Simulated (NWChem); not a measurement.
# C₂H₄ClFSi; SMILES C=C(Cl)[SiH2]F

```xyz
9

C     -1.7679     0.3862     0.0000
C     -0.4344     0.4139     0.0000
Cl     0.4535     1.9175     0.0000
Si     0.6840    -1.0843     0.0000
F     -0.2783    -2.3969     0.0000
H     -2.2796    -0.5805     0.0000
H     -2.3743     1.2968     0.0000
H      1.5238    -1.1055    -1.2265
H      1.5238    -1.1055     1.2265
```
Atoms are numbered in this order, from 1.

Program: NWChem. All runs use the structure optimised with PBE0/def2-SVP. Level: M06-2X/def2-SVP with SMD (1 M gas to 1 M solution), gas-phase geometry. Reactions with the solvent are ignored.

For solvent chloroform:

- cavity-dispersion-structure term (kcal/mol) = -0.8

### Question
Estimate the same quantities for solvent methanol.

### Answer
- cavity-dispersion-structure term (kcal/mol) = 0.2
